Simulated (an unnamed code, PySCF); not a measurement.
Process, species as SMILES: CC(C)C=O → C[CH]C + [CH]=O (the C-C bond at the site shown breaks; other sites are not compared here)
Each molecule is optimised on its own at B3LYP-D3(BJ)/def2-TZVP (unnamed code), one conformer each, not searched for the lowest.

Quantity: bond dissociation energy (0 K, with B3LYP-D3(BJ) harmonic zero-point energies from PySCF), in kcal/mol. Correlated levels leave the core frozen unless marked. UHF or UKS for open shells. Spin-orbit coupling is left out. Non-relativistic. Basis-set limits of correlation are two-point, X^-3; Hartree-Fock from the larger set. The bracket is a focal-point correction in the basis named.

```tsv
level	program	bond dissociation energy (kcal/mol)
HF/STO-3G	unnamed code	71.3
HF/cc-pVTZ	unnamed code	54.9
BLYP/def2-TZVPD	unnamed code	67.2
r2SCAN/def2-TZVPD	unnamed code	72.2
B97M-V/def2-TZVPD	unnamed code	77.4
PBE0-D4/def2-TZVPD	unnamed code + dftd4	77.3
r2SCANh-D4/def2-TZVPD	unnamed code + dftd4	73.0
r2SCANh/def2-TZVPD	unnamed code	72.4
B2GP-PLYP-D3(BJ)/def2-TZVPD	unnamed code + dftd3	77.5
SCS-MP2/6-31G	unnamed code	76.3
CCSD/6-31G*	unnamed code	77.5
CCSD(T)/6-31G*	unnamed code	79.0
CCSD(T)/cc-pVTZ	unnamed code	79.3
RI-MP2/CBS(cc-pVTZ,cc-pVQZ)+[CCSD(T)-MP2]/cc-pVDZ	unnamed code	81.6
RI-MP2/CBS(cc-pVTZ,cc-pVQZ)+[CCSD(T)-MP2]/cc-pVTZ	unnamed code	81.2
```
